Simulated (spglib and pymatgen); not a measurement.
CsTlO: a form to analyse

The cell below is in an arbitrary setting: basis, origin, orientation and order of atoms are not standard.

```yaml
crystal:
  lattice:
    - [-1.54733, 5.21812, 6.49965]
    - [-3.48366, -6.09382, -2.27664]
    - [3.80839, 8.45126, 10.41332]
  atoms:
    - { symbol: Cs, position: [0.55714, 0.74179, 0.89706] }
    - { symbol: Cs, position: [0.00112, 0.18577, 0.14020] }
    - { symbol: O, position: [0.32748, 0.51213, 0.26656] }
    - { symbol: O, position: [0.23078, 0.41543, 0.77070] }
    - { symbol: Tl, position: [0.98911, 0.17376, 0.66844] }
    - { symbol: Tl, position: [0.56915, 0.75380, 0.36882] }
```

Problem. Determine the space group and list the independent atoms.

Solution. Monoclinic, point group 2/m, Pearson symbol mS12; the primitive cell holds 6 atoms. Sites, in one of the equivalent choices of origin:

Space group C2/m (No. 12); a = 14.263 Å, b = 3.791 Å, c = 6.627 Å, α = 90.00°, β = 106.28°, γ = 90.00°

```
atom  site  symmetry       x       y       z
----  ----  --------  ------  ------  ------
Cs      4i         m  0.1216  0.0000  0.3436
Tl      4i         m  0.3502  0.0000  0.1402
O       4i         m  0.2521  0.5000  0.2037
```

Coordinates from mp-1205877 of the Materials Project (computed, not measured). Analysis: spglib and pymatgen, 0.01 Å.
